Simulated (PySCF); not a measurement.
Gas-phase reaction: 2 ZrOCl₂ + 4 F + O₂ ⇌ 2 ZrO₂ + 4 ClF

Computed with PySCF and rigid-rotor harmonic-oscillator thermochemistry at 1 bar. S°(298 K) at PBE0/def2-TZVP differs from the NASA 1993 table for ZrO₂ (-6 J/mol/K); whether the harmonic model or the table's entry is off was not settled. † marks an energy on the PBE0/def2-TZVP geometry and frequencies. CCSD(T) freezes the core. Open shells (unrestricted): F (multiplicity 2, electronic degeneracy 6), O₂ (multiplicity 3); the rest are closed-shell singlets. Spin-orbit splitting is ignored; it lowers the true energy and changes the entropy of F. Zr: scalar-relativistic def2 core potential, no spin-orbit coupling. ZrOCl₂: computed as isolated molecules; such fragments, hydroxides, amides, oligomers or adducts are transient or little studied in the gas. CCSD(T) isn't extrapolated to the basis-set limit; its ΔH°(298 K) is 362.9 kJ in def2-SVP and 212.8 kJ in def2-TZVPP. The harmonic model lacks anharmonicity and excited electronic states, which grow with temperature; levels with a mode under 35 cm⁻¹ are left out. Soft modes under 120 cm⁻¹ make the harmonic entropy rough for ZrOCl₂. Warning, large T1 diagnostic: ZrO₂ (CCSD(T)/def2-TZVPP†).

ΔH° and ΔS° at 298 K: CCSD(T)/def2-TZVPP† 213 kJ, -123 J/K; HF/def2-TZVP† 979 kJ, -123 J/K; M06-2X/def2-TZVP† 190 kJ, -123 J/K.

Q: With the heat capacities included, give log10 K (1 bar) at 500, 600, 800, 1600, 1800 K from CCSD(T)/def2-TZVPP†, HF/def2-TZVP†, M06-2X/def2-TZVP†.

A: 
| T (K) | CCSD(T)/def2-TZVPP† | HF/def2-TZVP† | M06-2X/def2-TZVP† |
|---|---|---|---|
| 500 | -28.8 | -108.9 | -26.4 |
| 600 | -25.3 | -92.0 | -23.3 |
| 800 | -20.9 | -71.0 | -19.4 |
| 1600 | -14.7 | -39.7 | -13.9 |
| 1800 | -14.0 | -36.3 | -13.4 |
